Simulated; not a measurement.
# Al(111) with 4 layers of random Al-Ta, 2x2: scattering by chemical disorder, part 2 of 2

Wanted: resistance against the alloy's length, first Al(111) with 4 layers of random Al-Ta, 2x2.

unnamed code; plane-wave DFT, PBE, PAW files; ballistic transport by layer matching (Landauer), zero bias; PAW set soft_1.

So far. Step 3 (With 8 alloy layers): Over the solved energies the transmission per spin lies between 0.841 and 0.899, out of 5.49 channels of the lead on average (up to 5.59). The log calls the step of a lead's potential too much.

**4. With 12 alloy layers**

In 12 layers a share of 0.5 of the sites is given to Ta at random. A fresh draw is used; the growth of the resistance with length is what counts.

System of this step: Al(111) with 12 layers of random Al-Ta, 2x2. The cell holds 72 atoms: 48 Al and 24 Ta. Its edges and angles: a = 5.725 Å, b = 5.725 Å, c = 42.068 Å, α = 90.0°, β = 90.0°, γ = 120.0°. It derives from Al. Regions: lead, 24 atoms (24 Al); scattering region, 48 atoms (24 Ta and 24 Al). The structure is stacked along c, and the current runs across the ab planes.

input.yaml reads:

```yaml
crystal:
  lattice:
    - [5.7246940741, 0.0, 0.0]
    - [-2.862347037, 4.957730497, 0.0]
    - [0.0, 0.0, 42.0677382451]
  atoms:
    - { symbol: Al, position: [0.0, 0.0, 0.0277777778] }
    - { symbol: Al, position: [0.0, 0.5, 0.0277777778] }
    - { symbol: Al, position: [0.5, 0.0, 0.0277777778] }
    - { symbol: Al, position: [0.5, 0.5, 0.0277777778] }
    - { symbol: Al, position: [0.1666666667, 0.3333333333, 0.0833333333] }
    - { symbol: Al, position: [0.1666666667, 0.8333333333, 0.0833333333] }
    - { symbol: Al, position: [0.6666666667, 0.3333333333, 0.0833333333] }
    - { symbol: Al, position: [0.6666666667, 0.8333333333, 0.0833333333] }
    - { symbol: Al, position: [0.3333333333, 0.1666666667, 0.1388888889] }
    - { symbol: Al, position: [0.3333333333, 0.6666666667, 0.1388888889] }
    - { symbol: Al, position: [0.8333333333, 0.1666666667, 0.1388888889] }
    - { symbol: Al, position: [0.8333333333, 0.6666666667, 0.1388888889] }
    - { symbol: Ta, position: [0.0, 0.0, 0.1944444444] }
    - { symbol: Al, position: [0.0, 0.5, 0.1944444444] }
    - { symbol: Ta, position: [0.5, 0.0, 0.1944444444] }
    - { symbol: Ta, position: [0.5, 0.5, 0.1944444444] }
    - { symbol: Ta, position: [0.1666666667, 0.3333333333, 0.25] }
    - { symbol: Al, position: [0.1666666667, 0.8333333333, 0.25] }
    - { symbol: Ta, position: [0.6666666667, 0.3333333333, 0.25] }
    - { symbol: Al, position: [0.6666666667, 0.8333333333, 0.25] }
    - { symbol: Al, position: [0.3333333333, 0.1666666667, 0.3055555556] }
    - { symbol: Al, position: [0.3333333333, 0.6666666667, 0.3055555556] }
    - { symbol: Al, position: [0.8333333333, 0.1666666667, 0.3055555556] }
    - { symbol: Al, position: [0.8333333333, 0.6666666667, 0.3055555556] }
    - { symbol: Ta, position: [0.0, 0.0, 0.3611111111] }
    - { symbol: Ta, position: [0.0, 0.5, 0.3611111111] }
    - { symbol: Al, position: [0.5, 0.0, 0.3611111111] }
    - { symbol: Al, position: [0.5, 0.5, 0.3611111111] }
    - { symbol: Ta, position: [0.1666666667, 0.3333333333, 0.4166666667] }
    - { symbol: Ta, position: [0.1666666667, 0.8333333333, 0.4166666667] }
    - { symbol: Al, position: [0.6666666667, 0.3333333333, 0.4166666667] }
    - { symbol: Al, position: [0.6666666667, 0.8333333333, 0.4166666667] }
    - { symbol: Ta, position: [0.3333333333, 0.1666666667, 0.4722222222] }
    - { symbol: Ta, position: [0.3333333333, 0.6666666667, 0.4722222222] }
    - { symbol: Ta, position: [0.8333333333, 0.1666666667, 0.4722222222] }
    - { symbol: Ta, position: [0.8333333333, 0.6666666667, 0.4722222222] }
    - { symbol: Al, position: [0.0, 0.0, 0.5277777778] }
    - { symbol: Ta, position: [0.0, 0.5, 0.5277777778] }
    - { symbol: Al, position: [0.5, 0.0, 0.5277777778] }
    - { symbol: Ta, position: [0.5, 0.5, 0.5277777778] }
    - { symbol: Ta, position: [0.1666666667, 0.3333333333, 0.5833333333] }
    - { symbol: Ta, position: [0.1666666667, 0.8333333333, 0.5833333333] }
    - { symbol: Ta, position: [0.6666666667, 0.3333333333, 0.5833333333] }
    - { symbol: Al, position: [0.6666666667, 0.8333333333, 0.5833333333] }
    - { symbol: Al, position: [0.3333333333, 0.1666666667, 0.6388888889] }
    - { symbol: Al, position: [0.3333333333, 0.6666666667, 0.6388888889] }
    - { symbol: Al, position: [0.8333333333, 0.1666666667, 0.6388888889] }
    - { symbol: Ta, position: [0.8333333333, 0.6666666667, 0.6388888889] }
    - { symbol: Al, position: [0.0, 0.0, 0.6944444444] }
    - { symbol: Al, position: [0.0, 0.5, 0.6944444444] }
    - { symbol: Al, position: [0.5, 0.0, 0.6944444444] }
    - { symbol: Al, position: [0.5, 0.5, 0.6944444444] }
    - { symbol: Al, position: [0.1666666667, 0.3333333333, 0.75] }
    - { symbol: Ta, position: [0.1666666667, 0.8333333333, 0.75] }
    - { symbol: Ta, position: [0.6666666667, 0.3333333333, 0.75] }
    - { symbol: Ta, position: [0.6666666667, 0.8333333333, 0.75] }
    - { symbol: Al, position: [0.3333333333, 0.1666666667, 0.8055555556] }
    - { symbol: Al, position: [0.3333333333, 0.6666666667, 0.8055555556] }
    - { symbol: Ta, position: [0.8333333333, 0.1666666667, 0.8055555556] }
    - { symbol: Ta, position: [0.8333333333, 0.6666666667, 0.8055555556] }
    - { symbol: Al, position: [0.0, 0.0, 0.8611111111] }
    - { symbol: Al, position: [0.0, 0.5, 0.8611111111] }
    - { symbol: Al, position: [0.5, 0.0, 0.8611111111] }
    - { symbol: Al, position: [0.5, 0.5, 0.8611111111] }
    - { symbol: Al, position: [0.1666666667, 0.3333333333, 0.9166666667] }
    - { symbol: Al, position: [0.1666666667, 0.8333333333, 0.9166666667] }
    - { symbol: Al, position: [0.6666666667, 0.3333333333, 0.9166666667] }
    - { symbol: Al, position: [0.6666666667, 0.8333333333, 0.9166666667] }
    - { symbol: Al, position: [0.3333333333, 0.1666666667, 0.9722222222] }
    - { symbol: Al, position: [0.3333333333, 0.6666666667, 0.9722222222] }
    - { symbol: Al, position: [0.8333333333, 0.1666666667, 0.9722222222] }
    - { symbol: Al, position: [0.8333333333, 0.6666666667, 0.9722222222] }
kpoints:
  mp_grid: { grid: [5, 5, 1] }
hamiltonian:
  xc: pbe
  pseudopotentials: { kind: paw, paw: { folder: soft_1 } }
scf:
  occupations: { method: fermi_dirac, width: 0.1 }
output:
  transmission:
    leads: [[0, 4]]
    kmesh: [10, 10]
    e_range: [-0.05, 0.05]
    de: 0.05
  write_potential: true
  write_density: true
  volumetric_format: npy
```

Launch:

```console
> dft run input.yaml --threads 4 --pin off --max-ram 15360MiB --backend cpu --events-out ev --progress --plain --runs-dir out
```

Numbers of over 12 decimals in the logs are rounded to 6 here.

What it wrote:

```text
[...]
Crystal: 72 atoms, lattice volume = 1193.945 Å³
Basis set: ecut = 420 eV, 23469 PW (Γ)
Bands: 300, of which v1, the nominal top of the filled ones, is band 228 counted from 1 (227 counted from 0)
Symmetry: 1 space group operations
[...]
k-points: 13 of 25 (time reversal used)
[...]
SCF iter   1: F=—  HF=-264213.738957 eV  |F-HF|=—  |Δ(HF+E_count)|=         —  Δρ=3.74e-2  dr2=6.62e2  ethr=3.10e-3  ⟨swp⟩=6.0  Hψ=15466  notcnv=0  defer=2
[...]
SCF iter   9: F=-264202.417671 eV  HF=-264202.417671 eV  |F-HF|=2.18e-8  |Δ(HF+E_count)|=   8.04e-8  Δρ=4.20e-7  dr2=2.30e-8  ethr=2.19e-11  ⟨swp⟩=11.9  Hψ=14348  notcnv=0
SCF 1 converged in 9 iterations: F = -264202.417671 eV  dr2 = 2.30e-8
[...]
transmission: 330 of 3224 steps passed
transmission: 648 of 3224 steps passed
[...]
transmission: 3224 of 3224 steps passed
SCF converged after 9 iterations
Free energy (F): -264202.417671 eV
[...]
Internal energy: -264201.103825 eV  (E = F + TS)
E sigma→0 (E₀):  -264201.760748 eV
Entropy (-TS):   -1.313846 eV (-18.248 meV/atom)
Fermi energy:    12.109282 eV
[...]
--- Band table (eV; the first three rows and the last of 13) ---
  k-point 0: bands = [... 224 lower, 11.7822, 11.8665, 11.9939, 12.0217, 12.0599, 12.1103, 12.1759, 12.2357, ... 68 higher]
  k-point 1: bands = [... 224 lower, 11.8635, 11.8989, 11.9686, 11.9900, 12.0415, 12.1268, 12.1705, 12.2418, ... 68 higher]
  k-point 2: bands = [... 224 lower, 11.9879, 12.0110, 12.0791, 12.1435, 12.1599, 12.2217, 12.2514, 12.3066, ... 68 higher]
  k-point 12: bands = [... 224 lower, 11.9398, 11.9630, 12.0493, 12.1005, 12.1317, 12.1898, 12.2194, 12.2626, ... 68 higher]
--- Transmission ---
  basis      : 253 plane waves across, 62 finite elements along
  points     : 52, standing for a mesh of 10 x 10
[...]
channels       : 5.590000e0 a spin
[...]
junction   : crystal 0 to crystal 0, 0.70 to 40.43 Å
    transmission   : 7.869753e-1 a spin
[...]
```

Run time: 11 min. Hardware: 4 threads of Arm Neoverse V2, shared host; peak memory 7.6 GiB.

Numbers from this step:

```
free energy                                   : -264202.4177 eV
energy at zero smearing                       : -264201.7607 eV
Fermi energy                                  : 12.11 eV
transmission per spin nearest the Fermi level : 0.7870
step of the lead's potential                  : 33 meV
```

Per spin. The transmission, zone mean by energy, zero at the Fermi level:

```
energy (eV)  transmission, zone mean
    -0.0500                    0.785
     0.0000                    0.787
     0.0500                    0.696
```

Over the solved energies the transmission per spin lies between 0.696 and 0.787, out of 5.49 channels of the lead on average (up to 5.59). The log calls the step of a lead's potential too much.

**5. The fit**

This step: plane-wave DFT, PBE, PAW files; ballistic transport by layer matching (Landauer), zero bias; residual resistivity from the slope of the area resistance, atoms on the host's lattice; PAW set soft_1.

This step gave:

- resistivity: 119.5 µΩ cm
- intercept: 0.9851 fΩ m²
- scatter about the fit: 0.2258 fΩ m²

Resistance, by row:

```
run  length (Å)       T  channels N  RA (fΩ m²)
 n4       9.348   1.403       5.477       1.943
 n8        18.7  0.8708        5.49       3.539
n12       28.05  0.7561        5.49       4.178
```

Area resistance against length of the alloy:

```
length of the alloy (Å)  area resistance (fΩ m²)
                   9.35                     1.94
                  18.70                     3.54
                  28.05                     4.18
```

The area resistance goes from 1.9 to 4.2 fΩ m² between 9.3 and 28.0 Å, a slope of 120 µΩ cm.

By hand from the end points: (4.178 − 1.943) fΩ m² / (28.05 − 9.35) Å = 120 µΩ cm, since 1 fΩ m² per Å is 1000 µΩ cm.

**6. Outcome**

```
resistivity from the slope  : 120 µΩ cm
area resistance over 9.35 Å : 1.94 fΩ m²
area resistance over 18.7 Å : 3.54 fΩ m²
area resistance over 28.0 Å : 4.18 fΩ m²
```

In words: The slope gives 120 µΩ cm. The points scatter by 0.23 fΩ m² about the line, with one random draw a length in a 2x2 cell, so the slope is a rough value. Read with a model of isotropic scattering on a spherical Fermi surface and the lead's 1.5×10¹⁵ S/m², this slope means a mean free path near 4.2 Å (a rough figure, since the alloy's own channel count differs); over these lengths the model's slope is within 3 % of its bulk resistivity, though a free path of a few ångströms strains the picture. The atoms sit on the host's lattice, so scattering by size misfit is left out. With 50 % of Ta, whose own structure is another, this is a hypothetical phase. Spin-orbit coupling is left out, which matters for Ta. A lead's potential steps by up to 37 meV from period to period, which the log calls too much, so longer leads could move the result.

[Logs are printed without paths, hosts, clocks, repeated set-up lines and the standing remarks that a program may print on its own settings, such as how far it seeks lower states.]

[Hosts, paths, dates, database ids (printed as entryN), source tags and the programs' standing remarks are cut or masked in the printed files.]
